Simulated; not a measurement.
Checking a run of the unnamed code on Lu₅SbPd₂ (I4/mcm, 16 atoms in the cell). The aim is a self-consistent single point with DFT, LDA (PW92), plane waves, default PAW files made with PBE.

Input:

Input for the unnamed code:
```yaml
crystal:
  lattice:
    - [-3.76548500, 3.76548500, 6.67824000]
    - [3.76548500, -3.76548500, 6.67824000]
    - [3.76548500, 3.76548500, -6.67824000]
  atoms:
    - { symbol: Lu, position: [0.01211000, 0.20235000, 0.50000000] }
    - { symbol: Lu, position: [0.98789000, 0.79765000, 0.50000000] }
    - { symbol: Lu, position: [0.20235000, 0.70235000, 0.19024000] }
    - { symbol: Lu, position: [0.79765000, 0.29765000, 0.80976000] }
    - { symbol: Lu, position: [0.70235000, 0.51211000, 0.50000000] }
    - { symbol: Lu, position: [0.29765000, 0.48789000, 0.50000000] }
    - { symbol: Lu, position: [0.51211000, 0.01211000, 0.80976000] }
    - { symbol: Lu, position: [0.48789000, 0.98789000, 0.19024000] }
    - { symbol: Lu, position: [0.50000000, 0.50000000, 0.00000000] }
    - { symbol: Lu, position: [0.00000000, 0.00000000, 0.00000000] }
    - { symbol: Sb, position: [0.25000000, 0.25000000, 0.00000000] }
    - { symbol: Sb, position: [0.75000000, 0.75000000, 0.00000000] }
    - { symbol: Pd, position: [0.86257000, 0.36257000, 0.22514000] }
    - { symbol: Pd, position: [0.13743000, 0.63743000, 0.77486000] }
    - { symbol: Pd, position: [0.36257000, 0.13743000, 0.50000000] }
    - { symbol: Pd, position: [0.63743000, 0.86257000, 0.50000000] }
basis:
  ecutwfc: 30.9 Ry
kpoints:
  mp_grid: { grid: [5, 5, 5] }
hamiltonian:
  xc: lda
  pseudopotentials: { kind: paw }
scf:
  occupations: { method: cold, width: 0.0073 Ry }
  convergence: { dr2_threshold: 1.0e-01 eV }
output:
  forces: true
  eigenvalues: true
  stress: true
```

The program printed (abridged):

```
WARN scf.convergence.dr2_threshold = 1e-1 eV is looser than this run's default, which is 1e-7 eV or tighter …
   [... lines left out ...]
Basis set: ecut = 420.4159175005146 eV, 7415 PW (Γ)
Bands: 212, of which v1, the nominal top of the filled ones, is band 176 counted from 1 (175 counted from 0)
Symmetry: 16 space group operations
Space group: I4/mcm (ITA 140), of the structure as read, at distance tolerance 7.2e-5 Å
k-points: 18 of 125
PAW frozen core: Lu, regenerated for the run's functional, and the local potential with it
PAW frozen core: Sb, regenerated for the run's functional, and the local potential with it
PAW frozen core: Pd, regenerated for the run's functional, and the local potential with it
Initial density: superposition of atomic densities (neutral atoms: chi_scale 0, normalization atom), corrected by the library's trained network
Initial wavefunctions: pseudopotential atomic-orbital guess
Eigensolver: davidson
Functional: x = slater, c = lda
SCF iter   1: F=—  HF=-184992.071374 eV  |F-HF|=—  |Δ(HF+E_count)|=         —  Δρ=9.19e-3  dr2=4.74e-1  ethr=1.77e-3  ⟨swp⟩=6.0  Hψ=16129  notcnv=0  defer=66
all-band conjugate gradients solve this SCF's bands
preconditioner: auto → Kerker (q_TF=auto, 2.695 Å⁻¹)
SCF iter   2: F=—  HF=-184991.988673 eV  |F-HF|=—  |Δ(HF+E_count)|=   8.27e-2  S|Δr|=    0.00e0  Δρ=4.26e-3  dr2=1.24e-1  ethr=1.35e-4  ⟨swp⟩=2.0  Hψ=7452  notcnv=0  defer=148
   [... lines left out ...]
WARN: F and its Harris–Foulkes estimate disagree by 4.27e-2 eV at the final density (on a DFT+U run the figure also counts the on-site term, by absolute value) …
solved again in the potential of the output density, not every published eigenvalue holds within its bar: 3642 eigenvalues moved, the lowest at band 0 …
SCF 1 converged in 3 iterations: F = -184991.937528 eV  dr2 = 2.06e-2
Stability not checked (fill_not_monotonic)
Free energy (F): -184991.937528 eV
Internal energy: -184991.941451 eV  (E = F + TS)
E sigma→0 (E₀):  -184991.938836 eV
Entropy (-TS):   0.003922 eV (0.245 meV/atom)
Fermi energy:    15.372518 eV
--- Forces (eV/Å), atoms counted from 1 ---
  atom   1  Lu    -0.00595310     0.00595310     0.07768494
  atom   2  Lu     0.00595310    -0.00595310    -0.07768494
  atom   3  Lu    -0.00595310    -0.00595310     0.07768494
   [... lines left out ...]
  atom  16  Pd     0.03839109    -0.03839109    -0.00000000
--- Stress (GPa, compression-positive) ---
       -5.157480       0.000000       0.000000
        0.000000      -5.157480       0.000000
        0.000000       0.000000      -4.991282
  P = ⅓ Tr σ = -5.1021 GPa (-51.021 kbar)
  The stress holds the Pulay correction. Without it, at fixed plane waves, as pw.x and ABINIT print it: P = -5.1428 GPa
```

**Question.** Is this run sound? If not, what is wrong?

**Answer.** The run is not sound. The fault is a convergence threshold that is too loose. A loop that stops early leaves an energy error of second order in the density error, but errors of first order in forces and stress. To fix it, tighten the threshold. The run converged in 3 iterations without an error; against the sound input the free energy rises by 2.0 meV/atom, the pressure hardly changes (-5.08 to -5.10 GPa) and the largest force goes from 0.128 to 0.078 eV/Å.

An input that runs soundly differs in these lines (not the only fix; some lines may just follow from the change or write a value another way):
```diff
-  convergence: { dr2_threshold: 1.0e-01 eV }
```

With that input, the run converged in 10 iterations: free energy E − TS (on the zero of these files) -184991.9693 eV; Fermi level (on the code's own zero) 15.38 eV; pressure -5.08 GPa; largest force (vector length) 0.128 eV/Å (DFT, LDA (PW92), plane waves, default PAW files made with PBE).

On the sound input: the starting cell comes from a database of computed structures (which also holds hypothetical and non-ambient phases and stackings), without a prior relaxation at this level. Spin-orbit coupling is off. Spin polarisation is off. With a pressure of about -5 GPa the cell is away from its equilibrium volume at this level. The unnamed code's pressure includes its estimate of the finite-basis (Pulay) stress.
